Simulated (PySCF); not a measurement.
CH2ClFOSi, SMILES F[Si@H](Cl)C=O.

Coordinates come from a B3LYP-D3(BJ)/def2-SVP optimisation. The structure was generated by enumeration; whether it is a known compound was not checked. Other conformers were not sampled.

The numbers are results of PySCF with PBE/def2-TZVP, not measurements.

Isolated molecule, no solvent.

**Question.** Estimate the frontier levels, gap, dipole moment and polarisability. (The exact figures need the calculation; the answer reports its results.)

**Answer.** 
highest occupied level: -6.15 eV
lowest empty level: -3.43 eV
orbital gap: 2.72 eV
dipole moment: 0.59 D
quadrupole, principal values (traceless, Buckingham form, about the centre of nuclear charge): -8.73, 1.93, 6.79 D·Å
mean static polarisability: 51.5 bohr³ (7.63 Å³)
polarisability, principal values: 44.0, 48.7, 61.8 bohr³
